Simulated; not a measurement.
# 1T-PbS2 monolayer in a perpendicular field, part 2 of 2

What dipole does a perpendicular field induce in the 1T-PbS2 monolayer, and does the gap follow? A positive field points along +c.

Plane-wave DFT, PBE-D3(BJ), built-in PAW.

So far. Step 2 (Relaxing the slab): The lattice constant a goes from 3.416 to 3.810 Å.

**3. Atoms held, field 0**

A sawtooth potential applies the field, turning back in the middle of the vacuum. With the dipole correction the typed value is the field outside the slab. The induced dipole is small, so the SCF threshold is tight.

The cell differs from the one that the last finished run ended in (c 36.378 → 21.105 Å).

Input file input.yaml:

```yaml
crystal:
  lattice:
    - [3.8103664694, 0.0, 0.0]
    - [-1.9051832347, 3.2998741602, 0.0]
    - [0.0, 0.0, 21.1048373139]
  atoms:
    - { symbol: S, position: [0.6666666667, 0.3333333333, 0.4264425196] }
    - { symbol: Pb, position: [0.0, 0.0, 0.5] }
    - { symbol: S, position: [0.3333333333, 0.6666666667, 0.5735574804] }
kpoints:
  mp_grid: { grid: [18, 18, 1] }
  band_path:
    path: [[0, 0, 0], [0.5, 0, 0], [0.33333333, 0.33333333, 0], [0, 0, 0]]
    npoints: 16
hamiltonian:
  xc: pbe
  dispersion: d3bj
scf:
  occupations: { method: fermi_dirac, width: 0.02585 }
  convergence: { dr2_threshold: 1.0e-10 }
efield:
  axis: 3
  dipole_correction: true
  ramp_position: 0.97
  ramp_width: 0.06
  amplitude: 0
output:
  dos: { projected: true, e_range: [-6, 5] }
  write_potential: true
  write_density: true
  volumetric_format: npy
  elf: true
```

Launch:

```sh
$ dft run input.yaml --threads 2 --pin off --max-ram 3072MiB --backend cpu --events-out ev --progress --plain --runs-dir out
```

Numbers of over 12 decimals in the logs are rounded to 6 here.

The program printed:

```text
[...]
Crystal: 3 atoms, lattice volume = 265.367 Å³
Basis set: ecut = 420 eV, 5147 PW (Γ)
Bands: 17, of which v1, the nominal top of the filled ones, is band 13 counted from 1 (12 counted from 0)
Symmetry: 6 space group operations
k-points: 37 of 324 (time reversal used)
[...]
SCF iter   1: F=—  HF=-13711.071475 eV  |F-HF|=—  |Δ(HF+E_count)|=         —  Δρ=1.24e-3  dr2=9.09e-3  ethr=1.77e-3  p=0.000 e·Å  D=2.12e-14 V/Å  ΔV_dip=-0.00 eV  dr2_dipole=4.62e-9  V_vac-E_F(+/−)=6.11/6.11 eV  ⟨swp⟩=10.5  Hψ=4921  notcnv=0
efield: sawtooth ramp at fractional position 0.9700 (set: `efield.ramp_position`, or a place that a band, a saddle search or an elastic batch's reference lends), width 0.0600; the density the first Hamiltonian is built on has a dipole p = 0.000 e·Å; the dipole correction subtracts the counter field D = 2.12e-14 V/Å, which shifts the + side's vacuum level by -0.00 eV against the − side's; the planar-averaged density in the ramp window peaks in size at 1.7e-6 e/Å³
[...]
SCF iter   2: F=—  HF=-13711.072748 eV  |F-HF|=—  |Δ(HF+E_count)|=   1.27e-3  Δρ=8.83e-4  dr2=5.61e-3  ethr=3.50e-5  p=-0.000 e·Å  D=-3.97e-5 V/Å  ΔV_dip=0.00 eV  dr2_dipole=1.49e-7  V_vac-E_F(+/−)=6.31/6.31 eV  ⟨swp⟩=3.7  Hψ=1733  notcnv=0
[...]
SCF iter  11: F=-13711.072714 eV  HF=-13711.072714 eV  |F-HF|=2.00e-11  |Δ(HF+E_count)|=  2.91e-11  Δρ=5.01e-8  dr2=1.65e-11  ethr=1.00e-12  p=-0.000 e·Å  D=-1.61e-7 V/Å  ΔV_dip=0.00 eV  dr2_dipole=8.84e-14  V_vac-E_F(+/−)=6.34/6.34 eV  ⟨swp⟩=3.9  Hψ=1980  notcnv=0
SCF 1 converged in 11 iterations: F = -13711.072714 eV  dr2 = 1.65e-11
[...]
NSCF: frozen V_eff on 49 k-points
efield: sawtooth ramp at fractional position 0.9700 (kept from the solve that this one continues, or follows in the run), width 0.0600; the density the first Hamiltonian is built on has a dipole p = -0.000 e·Å; the dipole correction subtracts the counter field D = -1.61e-7 V/Å, which shifts the + side's vacuum level by +0.00 eV against the − side's; the planar-averaged density in the ramp window peaks in size at 2.6e-7 e/Å³
WARN: The output density's exchange-correlation potential varies sharply where the density is thin. Do not read a vacuum level from v_tot or v_xc, or from such a field of the output density. On a cell that repeats whose density bears no net charge and no dipole along the vacuum's axis use v_es (v_loc + v_h of the components); under efield.dipole_correction with no amplitude use v_es + v_field, which holds any externa [...]
SCF converged after 11 iterations
Free energy (F): -13711.072714 eV
[...]
Internal energy: -13711.072714 eV  (E = F + TS)
E sigma→0 (E₀):  -13711.072714 eV
Entropy (-TS):   -0.000000 eV (-0.000 meV/atom)
Fermi energy:    -2.780054 eV
Dipole field:    D = 0.000000 V/Å  (p = 0.000000 e·Å, saw-weighted, corrected)
Work function:   Φ+ = 6.3368 eV   Φ− = 6.3368 eV
Levels:          The Fermi level and band energies are counted from a zero that moves with the ramp; work functions are not
[...]
--- Band table (eV; the first three rows and the last of 37) ---
  k-point 0: bands = [... 9 lower, -3.7002, -3.7002, -3.1659, -3.1659, -1.9337, 0.5228, 2.2843, 2.2843]
  k-point 1: bands = [... 9 lower, -3.9198, -3.7669, -3.3078, -3.1590, -1.7952, 0.6984, 2.1684, 2.3470]
  k-point 2: bands = [... 9 lower, -3.9947, -3.9383, -3.6556, -3.1542, -1.5536, 1.0776, 2.0252, 2.5152]
  k-point 36: bands = [... 9 lower, -6.2651, -5.9322, -3.7272, -3.7272, -1.6345, 2.5815, 2.5816, 3.9574]
```

Run time: 10 s. Hardware: 2 threads of Intel Xeon Platinum 8488C (Sapphire Rapids), shared host; peak memory 0.56 GiB; 20 s of CPU time.

This step gave:

| Quantity | Value |
| --- | --- |
| dipole along the normal | 2.73e-7 e·Å |
| gap along the path | 0.7090 eV |
| smallest direct gap along the path | 0.8989 eV |
| ionisation energy, upper face | 6.711 eV |
| electron affinity, upper face | 6.002 eV |
| gap, the smaller of path and mesh | 0.7090 eV |

Running mean over a fixed 2.8 Å (it still follows the layers) of the planar mean; the ramp of the sawtooth is left out. Electron's electrostatic potential energy less the Fermi level against z:

z (Å), electron's electrostatic potential energy less the Fermi level (eV) and a bar from the least value:
```
      3.0       6.34 ##############################
      3.5       6.34 ##############################
      4.0       6.34 ##############################
      4.5       6.34 ##############################
      5.0       6.34 ##############################
      5.5       6.33 ##############################
      6.0       6.31 ##############################
      6.5       6.20 ##############################
      7.0       5.69 ############################
      7.5       4.24 #########################
      8.0       2.38 ####################
      8.5       0.48 ################
      9.0      -2.00 ##########
      9.5      -4.49 ####
     10.0      -5.86 
     10.5      -6.02 
     11.0      -5.94 
     11.5      -4.91 ###
     12.0      -2.54 ########
     12.5       0.00 ###############
     13.0       1.99 ###################
     13.5       3.86 ########################
     14.0       5.45 ############################
     14.5       6.15 ##############################
     15.0       6.30 ##############################
     15.5       6.33 ##############################
     16.0       6.33 ##############################
     16.5       6.34 ##############################
     17.0       6.34 ##############################
     17.5       6.34 ##############################
     18.0       6.34 ##############################
```

The density of states has structure finer than the step of the table below, so its rows give means over 0.2 eV, whole bins alone (the curve runs from -6 to 2.33 eV). Peaks (eV: height): -2.28: 4.91, -1.20: 4.63, -0.95: 7.62, -0.84: 6.50, -0.68: 8.85, -0.38: 3.77, 1.14: 9.00.

Density of states against energy, zero at the Fermi level of the run, which the smearing sets inside the gap; means over each step:

energy (eV), density of states (states/eV a cell) and a bar:
```
     -4.4       0.00 
     -4.2       0.74 ####
     -4.0       1.53 ########
     -3.8       1.94 ###########
     -3.6       1.60 #########
     -3.4       1.42 ########
     -3.2       1.50 ########
     -3.0       1.77 ##########
     -2.8       2.00 ###########
     -2.6       2.34 #############
     -2.4       3.67 ####################
     -2.2       3.19 #################
     -2.0       1.94 ###########
     -1.8       1.52 ########
     -1.6       1.33 #######
     -1.4       1.41 ########
     -1.2       3.36 ##################
     -1.0       5.21 ############################
     -0.8       5.01 ###########################
     -0.6       5.52 ##############################
     -0.4       1.99 ###########
     -0.2       0.00 
      0.0       0.00 
      0.2       0.00 
      0.4       0.61 ###
      0.6       0.99 #####
      0.8       1.28 #######
      1.0       2.28 ############
      1.2       3.71 ####################
      1.4       1.30 #######
      1.6       0.00
```

Projected DOS per atom over height of the atomic layer and energy from the Fermi level. Layers: S Pb S from below.

Ten even steps from '_' (0.00 states/eV) to '@' (2.77 states/eV), each cell a mean:
```
______
______
......
--::--
......
______
______
**__**
@@__@@
==__==
::__::
--..--
++::++
::..::
::..::
......
::..::
______
______
______
______
______
```
Columns: height of the atomic layer (Å) from 9 to 12.1; rows upwards: energy from the Fermi level (eV) from -5.96 to 2.32.

Electronic bands along the path, in eV, zero at the Fermi level of the run, which the smearing sets inside the gap:

| point | band 10 | band 11 | band 12 | band 13 | band 14 | band 15 | band 16 | band 17 |
| --- | --- | --- | --- | --- | --- | --- | --- | --- |
| Γ | -0.92 | -0.92 | -0.39 | -0.39 | 0.85 | 3.30 | 5.06 | 5.06 |
| halfway | -1.88 | -1.75 | -0.98 | -0.44 | 1.16 | 4.22 | 5.57 | 5.81 |
| M | -2.35 | -2.29 | -0.80 | -0.56 | 0.34 | 4.16 | 5.75 | 5.96 |
| halfway | -3.01 | -2.51 | -0.97 | -0.79 | 0.90 | 4.96 | 5.52 | 6.06 |
| K | -3.48 | -3.15 | -0.95 | -0.95 | 1.15 | 5.36 | 5.36 | 6.74 |
| halfway | -2.73 | -1.58 | -1.04 | -0.71 | 1.33 | 5.01 | 5.08 | 5.73 |
| Γ | -0.92 | -0.92 | -0.39 | -0.39 | 0.85 | 3.30 | 5.06 | 5.06 |

The electronic bands as a text plot (rows in eV, shown from -8.1 to 5.1 only):

```
    4.8 |+++++++                 +++                +++++++++++++
    4.2 |      ++++++++++++++++++                        +++
    3.7 |  ++++                                             +++
    3.1 |++                                                    ++
    2.6 |
    2.0 |
    1.5 |    ++++++                              +++++++++++
    0.9 |++++      +++++          +++++++++++++++           +++++
    0.4 |               ++++++++++
   -0.1 |**********                                          ****
   -0.7 |******    **********************************************
   -1.2 |***********               ****** ***********************
   -1.8 |    **  *****                           *****   ****
   -2.3 |      **    ****************          **     ****
   -2.9 |        ***             ************** *******
   -3.4 |           ****             ***************
   -4.0 |               ***************
   -4.5 |
   -5.1 |
   -5.6 |
   -6.2 |********                                        ********
   -6.7 |        ****                               *****
   -7.3 |            ****                       ****
   -7.8 |                ***********************
         Γ                   M           K                      Γ
```

Valence density in the ca plane at fractional y = 0.000, with atoms of Pb within 0.2 Å of it. It is the smooth field of the valence electrons, not physical close to the nuclei.

Ten steps, logarithmic in the rise over the least value, from '0' (0.00 × 1e0 e/Å³) to '9' (9.30 × 1e0 e/Å³), each cell a mean:
```
00000000000000000000135898642100000000000000
00000000000000000001124676532100000000000000
00000000000000000011222343322110000000000000
00000000000000000012222222222221000000000000
00000000000000000122332111223321000000000000
00000000000000000112322211223221000000000000
00000000000000000012222222222211000000000000
00000000000000000001123455422110000000000000
00000000000000000000125788632100000000000000
00000000000000000000136899742000000000000000
```
Columns run along c (16.0 Å, from fractional 0.08 to 0.84 of the cell), rows up along a (3.8 Å). Atoms in or near the plane, at fractional coordinates: Pb at (0.50, 0.00).

ELF in the ca plane at fractional y = 0.000, with atoms of Pb within 0.2 Å of it. It is the smooth field of the valence electrons, not physical close to the nuclei.

Ten even steps from '0' (0.00) to '9' (0.76), each cell a mean:
```
00000000000000000000134100342100000000000000
00000000000000000011234433432210000000000000
00000000000000001245543343345553200000000000
00000000000000013689875322468987420000000000
00000000000000024799986211489998631000000000
00000000000000024799986212479998531000000000
00000000000000012467764333357775310000000000
00000000000000000123333444333331100000000000
00000000000000000000134312432100000000000000
00000000000000000000134100342000000000000000
```
Columns run along c (16.0 Å, from fractional 0.08 to 0.84 of the cell), rows up along a (3.8 Å). Atoms in or near the plane, at fractional coordinates: Pb at (0.50, 0.00).

Electrostatic potential energy in the ca plane at fractional y = 0.000, with atoms of Pb within 0.2 Å of it. With pseudopotentials it is smooth inside the atoms' cores, unlike the true potential.

Values in eV, 6 rows by 16 columns, each cell a mean:
```
  4   4   4   4   4   3   3  -3 -32 -31  -2   3   3   4   4   4
  4   4   4   4   4   3   3  -1 -12 -12   0   3   3   4   4   4
  4   4   4   4   4   3   2  -2  -1  -1  -2   2   3   4   4   4
  4   4   4   4   4   3   2  -1  -2  -2  -1   2   3   4   4   4
  4   4   4   4   4   3   3  -1 -20 -19  -1   3   3   4   4   4
  4   4   4   4   4   3   3  -3 -32 -32  -3   3   3   4   4   4
```
Columns run along c (16.0 Å, from fractional 0.08 to 0.84 of the cell; values clipped at the 3rd and 97th percentile), rows up along a (3.8 Å). Atoms in or near the plane, at fractional coordinates: Pb at (0.50, 0.00).

The gap is 0.71 eV, with the valence edge 6.71 eV and the conduction edge 6.00 eV under the upper vacuum level. Spin-orbit coupling, left out in this run, matters for the bands of elements this heavy.

**4. Atoms held, field 0.1 V/Å**

Changes to input.yaml since step 3:

```diff
@@ -25,5 +25,4 @@
   ramp_width: 0.06
-  amplitude: 0
+  amplitude: 0.1
 output:
-  dos: { projected: true, e_range: [-6, 5] }
   write_potential: true
@@ -31,2 +30 @@
   volumetric_format: npy
-  elf: true
```

The program printed:

```text
[...]
Crystal: 3 atoms, lattice volume = 265.367 Å³
Basis set: ecut = 420 eV, 5147 PW (Γ)
Bands: 17, of which v1, the nominal top of the filled ones, is band 13 counted from 1 (12 counted from 0)
Symmetry: 6 space group operations
k-points: 37 of 324 (time reversal used)
[...]
--- Band table (eV; the first three rows and the last of 37) ---
  k-point 0: bands = [... 9 lower, -3.7007, -3.7007, -3.1662, -3.1662, -1.9342, 0.5224, 2.2839, 2.2839]
  k-point 1: bands = [... 9 lower, -3.9201, -3.7674, -3.3082, -3.1593, -1.7957, 0.6980, 2.1662, 2.3466]
  k-point 2: bands = [... 9 lower, -3.9951, -3.9387, -3.6559, -3.1545, -1.5540, 1.0771, 2.0223, 2.5148]
  k-point 36: bands = [... 9 lower, -6.2648, -5.9326, -3.7323, -3.7229, -1.6349, 2.5788, 2.5831, 3.9569]
[key lines of the parts left out:]
SCF converged after 11 iterations
Free energy (F): -13711.074436 eV
Fermi energy:    -2.780437 eV
Dipole field:    D = 0.023483 V/Å  (p = 0.034438 e·Å, saw-weighted, corrected)
```

The job ended after 10 s (2 threads; peak memory 0.56 GiB; 20 s of CPU time).

The dipole is 0.0344 e·Å, and the gap 0.709 eV.

**5. Single point, field -0.1 V/Å**

Changes to input.yaml since step 4:

```diff
@@ -25,3 +25,3 @@
   ramp_width: 0.06
-  amplitude: 0.1
+  amplitude: -0.1
 output:
```

The program printed:

```text
[...]
Crystal: 3 atoms, lattice volume = 265.367 Å³
Basis set: ecut = 420 eV, 5147 PW (Γ)
Bands: 17, of which v1, the nominal top of the filled ones, is band 13 counted from 1 (12 counted from 0)
Symmetry: 6 space group operations
k-points: 37 of 324 (time reversal used)
[...]
--- Band table (eV; the first three rows and the last of 37) ---
  k-point 0: bands = [... 9 lower, -3.7007, -3.7007, -3.1662, -3.1662, -1.9342, 0.5224, 2.2839, 2.2839]
  k-point 1: bands = [... 9 lower, -3.9201, -3.7674, -3.3082, -3.1593, -1.7957, 0.6980, 2.1662, 2.3466]
  k-point 2: bands = [... 9 lower, -3.9951, -3.9387, -3.6559, -3.1545, -1.5540, 1.0771, 2.0223, 2.5148]
  k-point 36: bands = [... 9 lower, -6.2648, -5.9326, -3.7323, -3.7229, -1.6349, 2.5788, 2.5831, 3.9569]
[key lines of the parts left out:]
SCF converged after 11 iterations
Free energy (F): -13711.074436 eV
Fermi energy:    -2.780439 eV
Dipole field:    D = -0.023482 V/Å  (p = -0.034437 e·Å, saw-weighted, corrected)
```

The job ended after 10 s (2 threads; peak memory 0.56 GiB; 20 s of CPU time).

The dipole is -0.0344 e·Å, and the gap 0.709 eV.

**6. Response, atoms held**

This step: plane-wave DFT, PBE-D3(BJ), built-in PAW; response to a field along the normal, atoms held.

The dipoles give the slope, and the difference of two potentials shows where the field is screened.

Numbers from this step:

```yaml
equivalent_conductor_thickness_p_eps_0ae: 4.956 Å
distance_between_the_outer_atoms: 3.105 Å
```

Table of dipole of the cell by applied field:

| applied field (V/Å) | dipole of the cell (e·Å) |
| --- | --- |
| -0.1000 | -0.0344 |
| 0.0000 | 2.7e-7 |
| 0.1000 | 0.0344 |

Local field over the applied field, running mean. From the potentials at -0.1 and 0.1 V/Å; running mean over 2.5 Å. The local field over applied field by z:

z (Å), local field over applied field and a bar:
```
     4.10      1.000 ##############################
     4.40      0.999 ##############################
     4.84      0.998 ##############################
     5.13      0.997 ##############################
     5.57      0.991 ##############################
     5.86      0.982 #############################
     6.16      0.967 #############################
     6.60      0.921 ############################
     6.89      0.867 ##########################
     7.18      0.793 ########################
     7.62      0.652 ###################
     7.91      0.549 ################
     8.35      0.389 ###########
     8.65      0.289 ########
     8.94      0.203 #####
     9.38      0.111 ##
     9.67      0.076 #
     9.97      0.056 #
    10.41      0.039 
    10.70      0.039 
    11.14      0.056 #
    11.43      0.076 #
    11.72      0.111 ##
    12.16      0.203 #####
    12.46      0.289 ########
    12.75      0.389 ###########
    13.19      0.549 ################
    13.48      0.652 ###################
    13.92      0.793 ########################
    14.22      0.867 ##########################
    14.51      0.921 ############################
    14.95      0.967 #############################
    15.24      0.982 #############################
    15.54      0.991 ##############################
    15.98      0.997 ##############################
    16.27      0.998 ##############################
    16.71      0.999 ##############################
    17.00      1.000 ##############################
```

Electrons, planar mean, per unit field. The induced electron density by z:

z (Å), induced electron density (e/Å³ per V/Å) and a bar from the least value:
```
      4.5    0.00000 ###############
      5.0    0.00001 ###############
      5.5    0.00003 ###############
      6.0    0.00011 ################
      6.5    0.00032 #################
      7.0    0.00088 ###################
      7.5    0.00209 ########################
      8.0    0.00347 ##############################
      8.5    0.00255 ##########################
      9.0    0.00107 ####################
      9.5    0.00047 #################
     10.0   -0.00066 ############
     10.5   -0.00008 ###############
     11.0    0.00063 ##################
     11.5   -0.00014 ###############
     12.0   -0.00102 ###########
     12.5   -0.00208 ######
     13.0   -0.00355 
     13.5   -0.00243 #####
     14.0   -0.00107 ###########
     14.5   -0.00040 #############
     15.0   -0.00014 ###############
     15.5   -0.00004 ###############
     16.0   -0.00001 ###############
     16.5    0.00000 ###############
     17.0    0.00000 ###############
```

The smaller of the gaps on the path and on the k-mesh, counted as 0 under 0.03 eV. The gap stays at 0.709 eV for applied field from -0.1 to 0.1 V/Å.

By hand: between -0.1 and 0.1 V/Å the dipole changes by 0.06887 e·Å, a slope of 0.3444 e·Å²/V. A perfect conductor of thickness t has p = ε₀AEt, so t = 180.95 × 0.3444 / 12.574 = 4.96 Å (e/ε₀ = 180.95 V·Å, A in Å²).

The induced dipole is that of a conductor 4.96 Å thick.

**7. What came out**

- gap without field: 0.709 eV
- ionisation energy, upper face: 6.71 eV
- electron affinity, upper face: 6.00 eV
- equivalent conductor thickness, atoms held: 4.96 Å

In words: The induced dipole equals that of a perfect conductor 4.96 Å thick, while the outer atoms lie 3.10 Å apart; an out-of-plane ε follows only once a thickness t is chosen, by 1 − 1/ε = 4.96 Å / t. The gap stays within 0.01 eV of 0.71 eV over the fields run, up to 0.1 V/Å in size. Semilocal functionals give gaps that are too small, and excitons are not included. Spin-orbit coupling is left out, which matters for the bands of elements this heavy.

[Logs are printed without paths, hosts, clocks, repeated set-up lines and the standing remarks that a program may print on its own settings, such as how far it seeks lower states.]

[Hosts, paths, dates, database ids (printed as entryN), source tags and the programs' standing remarks are cut or masked in the printed files.]

[Maps of the electrostatic potential energy from the program leave out the sawtooth potential of an applied field or a dipole correction, so their vacuum need not be flat; planar profiles and work functions include it.]

[The density of states shown here was stored with 400 of the rows of the run's finer table, so its peaks can read low, often by over a quarter, or be missed, and its means over a window can be off by a tenth or more.]
